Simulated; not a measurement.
The gradient vanishes at this geometry of [GeBr4]+ (point group C2).

```xyz
5

Br     1.9924    -0.1709     1.6115
Ge     0.1721    -0.5084    -0.0689
Br    -1.6170    -0.9367    -1.7620
Br    -0.8670     0.3660     1.8870
Br     0.3194     1.2500    -1.6676
```
Charge +1, spin multiplicity 4.

Q: A frequency calculation with PBE0/def2-TZVP, unrestricted follows. What does it show?

A: Minimum. Modes (cm⁻¹): 41, 53, 80, 118, 136, 158, 184, 242, 292. At this level the state lies 229.9 kJ/mol above the end found at multiplicity 2. At this point <S²> = 3.76.
